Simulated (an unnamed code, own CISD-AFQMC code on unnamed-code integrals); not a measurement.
CHF, SMILES `[CH]F` (lower singlet) (charge 0, multiplicity 1). This singlet lies 0.67 eV below the relaxed triplet at the level composite: frozen-core CCSD(T) with HF/cc-pV5Z and the correlation energy extrapolated as X^-3 from cc-pVQZ and cc-pV5Z, plus phaseless AFQMC minus CCSD(T) in cc-pVTZ // PBE0-D3(BJ)/def2-TZVP (unnamed code).

Z-matrix (Å, degrees):
```
C
F 1 1.3005
H 1 1.1265 2 102.32
```
Charge 0, spin multiplicity 1.

Frozen-core correlation energies in cc-pVTZ at a geometry from PBE0-D3(BJ)/def2-TZVP, on an HF energy of -137.81109 Ha (<S^2> = 0.00, restricted and unstable towards unrestricted orbitals). Wave-function levels are from the unnamed code, the walk from an own CISD-AFQMC code on the unnamed code integrals (time step 0.005/Ha, trial state from CCSD amplitudes, largest double 0.09).

```json
[
 {"level": "MP2", "correlation energy (mHa)": "-387.0"},
 {"level": "CCSD", "correlation energy (mHa)": "-403.9"},
 {"level": "CCSD(T)", "correlation energy (mHa)": "-417.9"}
]
```

Q: What correlation energy does phaseless AFQMC give, and where does it lie among these levels?

A: -419.2 ± 0.3 mHa (one standard error). AFQMC minus each level: MP2 -32.2 mHa, CCSD -15.2 mHa, CCSD(T) -1.3 mHa.
